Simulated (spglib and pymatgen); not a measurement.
Space group C2/m (No. 12); a = 14.219 Å, b = 3.618 Å, c = 8.860 Å, α = 90.00°, β = 99.87°, γ = 90.00°

```tsv
atom	site	symmetry	x	y	z
Sm	4i	m	0.0338	0.0000	0.8117
Sm	4i	m	0.1902	0.5000	0.1376
Sm	4i	m	0.3651	0.0000	0.5119
O	2b	2/m	0.0000	0.5000	0.0000
O	4i	m	0.4732	0.0000	0.3442
O	4i	m	0.2033	0.0000	0.6261
O	4i	m	0.3247	0.5000	0.0278
O	4i	m	0.1290	0.0000	0.2849
```

Task: Compute the powder pattern for Co Kα radiation (λ = 1.79026 Å).

Result: Simulated powder pattern, Co Kα, λ = 1.79026 Å (kinematic, ideal powder, no thermal factors, no anomalous dispersion; the 30 strongest lines at most, above 1 %, up to 2θ = 90°):

| 2θ (°) | I/Imax (%) | hkl |
|---|---|---|
| 30.09 | 16 | (202) |
| 32.45 | 88 | (111) |
| 33.87 | 90 | (401) |
| 34.80 | 93 | (-4 0 2) |
| 35.83 | 59 | (003) |
| 36.48 | 90 | (310) |
| 37.41 | 100 | (-1 1 2) |
| 45.09 | 14 | (600) |
| 46.08 | 5.9 | (-1 1 3) |
| 47.56 | 20 | (-5 1 1) |
| 48.19 | 5.5 | (113) |
| 49.06 | 49 | (-3 1 3) |
| 54.95 | 59 | (313) |
| 59.31 | 31 | (020) |
| 60.51 | 17 | (-8 0 1) |
| 62.55 | 11 | (404) |
| 62.86 | 35 | (-7 1 2) |
| 64.32 | 16 | (-4 0 5) |
| 64.74 | 14 | (-5 1 4) |
| 64.85 | 34 | (711) |
| 68.53 | 18 | (-1 1 5) |
| 70.08 | 24 | (421) |
| 70.64 | 26 | (-4 2 2) |
| 71.26 | 5.7 | (802) |
| 71.27 | 21 | (023)+(115) |
| 73.46 | 10 | (-8 0 4) |
| 75.95 | 6.3 | (006) |
| 83.75 | 6.7 | (-7 1 5) |
| 89.14 | 11 | (714) |
| 89.85 | 12 | (-8 2 1) |

Coordinates from mp-1745 of the Materials Project (computed, not measured). Analysis: spglib and pymatgen, 0.01 Å.
